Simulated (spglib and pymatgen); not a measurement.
Total pair distribution g(r) of the ideal crystal, all pairs weighted alike, broadened by a Gaussian of σ = 0.08 Å:

(r (Å), g(r)): (2.9, 0.00); (3.0, 0.03); (3.1, 0.51); (3.2, 1.99); (3.3, 3.04); (3.4, 4.70); (3.5, 4.15); (3.6, 1.80); (3.7, 0.30); (3.8, 0.16); (3.9, 1.45); (4.0, 3.36); (4.1, 2.63); (4.2, 1.47); (4.3, 0.50); (4.4, 0.06); (4.5, 0.00); (4.6, 0.00); (4.7, 0.00); (4.8, 0.12); (4.9, 0.63); (5.0, 0.76); (5.1, 0.64); (5.2, 0.71); (5.3, 0.22); (5.4, 0.09); (5.5, 0.30); (5.6, 0.29); (5.7, 0.59); (5.8, 1.47); (5.9, 1.15); (6.0, 0.71)

Q: Pick the candidate that matches the pair distribution.
A. La4Sb3, I-43d (No. 220), a = b = c = 9.7205 Å, α = β = γ = 90.00°
B. La5Sb3, P6₃/mcm (No. 193), a = b = 9.5883 Å, c = 6.6745 Å, α = β = 90.00°, γ = 120.00°
C. LaSb2, Cmce (No. 64), a = 6.3682 Å, b = 6.2237 Å, c = 18.8649 Å, α = β = γ = 90.00°
D. Sb2Os, Pnnm (No. 58), a = 5.9654 Å, b = 6.7235 Å, c = 3.2431 Å, α = β = γ = 90.00°

A: B, La5Sb3, P6₃/mcm (No. 193), a = b = 9.5883 Å, c = 6.6745 Å, α = β = 90.00°, γ = 120.00°

Other candidates: La4Sb3, DFT-relaxed, Materials Project mp-1223; LaSb2, DFT-relaxed, Materials Project mp-1101942; Sb2Os, DFT-relaxed, Materials Project mp-2695.

Structure: Materials Project mp-1106084, relaxed with DFT. By spglib and pymatgen, symprec 0.01 Å.
